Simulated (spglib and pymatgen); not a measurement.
**Li$_{2}$TeO$_{3}$: a form to analyse**

This cell was written in a non-standard basis with a shifted origin.

```
Li2TeO3
1.0
    5.04886     0.00000     0.00000
   -2.52443     4.74116     0.00000
    3.72363     0.00000    13.50334
Li O Te
8 12 4
Direct
  0.62497   0.11982   0.97890
  0.58482   0.48678   0.61259
  0.31478   0.48942   0.97549
  0.90635   0.11982   0.10918
  0.27463   0.85638   0.60918
  0.58614   0.48942   0.11259
  0.99325   0.85638   0.47890
  0.31346   0.48678   0.47549
  0.49950   0.10288   0.12492
  0.52250   0.16898   0.68200
  0.88472   0.87332   0.62492
  0.05798   0.16898   0.40608
  0.01488   0.10288   0.96316
  0.69880   0.46966   0.46634
  0.20080   0.50654   0.12174
  0.37710   0.80722   0.90608
  0.40010   0.87332   0.46316
  0.18236   0.46966   0.62174
  0.84162   0.80722   0.18200
  0.71724   0.50654   0.96634
  0.02772   0.80210   0.88315
  0.18588   0.80210   0.20493
  0.71372   0.17410   0.38315
  0.87188   0.17410   0.70493
```

### Question
Determine the space group and list the independent atoms.

### Answer
Monoclinic, point group 2/m, Pearson symbol mS48; the primitive cell holds 24 atoms. Sites, in one of the equivalent choices of origin:

Space group C2/c (No. 15); a = 5.0489 Å, b = 9.4823 Å, c = 13.5682 Å, α = 90.00°, β = 95.61°, γ = 90.00°

```json
[
 {"atom": "Li", "site": "8f", "symmetry": "1", "x": "0.2958", "y": "0.2507", "z": "0.1815"},
 {"atom": "Li", "site": "8f", "symmetry": "1", "x": "0.2058", "y": "0.0659", "z": "0.3151"},
 {"atom": "Te", "site": "8f", "symmetry": "1", "x": "0.2600", "y": "0.0930", "z": "0.5891"},
 {"atom": "O", "site": "8f", "symmetry": "1", "x": "0.1298", "y": "0.4096", "z": "0.1120"},
 {"atom": "O", "site": "8f", "symmetry": "1", "x": "0.1768", "y": "0.0574", "z": "0.1691"},
 {"atom": "O", "site": "8f", "symmetry": "1", "x": "0.3195", "y": "0.2592", "z": "0.3277"}
]
```

Coordinates from mp-27231 of the Materials Project (computed, not measured). Analysis: spglib and pymatgen, 0.01 Å.
